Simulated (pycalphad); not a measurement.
Source of the numbers: pycalphad with the COST 507 light-alloy database (1999); pressure 1 atm. The database dates from 1999; later assessments differ in places, in temperatures and in the compounds included. Amounts are mole fractions of atoms.

Q: Give the equilibrium state of Al-10.79Cu-0.4227Mg (wt.%) at 560 K.

A: fcc, fraction 0.857, with 0.44 Cu, 0.50 Mg wt.%; ALCU_THETA, fraction 0.142, with 53.9 Cu, no Mg wt.%; SPHASE, fraction 0.001, with 44.8 Cu, 17.1 Mg wt.%.

Q: Give the equilibrium state of Al-10.79Cu-0.4227Mg (wt.%) at 820 K.

A: fcc, fraction 0.826, with 5.4 Cu, 0.29 Mg wt.%; liquid, fraction 0.174, with 32.2 Cu, 0.95 Mg wt.%.

Database names, with the compositions (at.%) that they take in these runs: ALCU_THETA: Al 67 Cu 32; SPHASE: Al 50 Cu 25 Mg 25. An entry "none" or "no" means that the model of the phase leaves that element out.
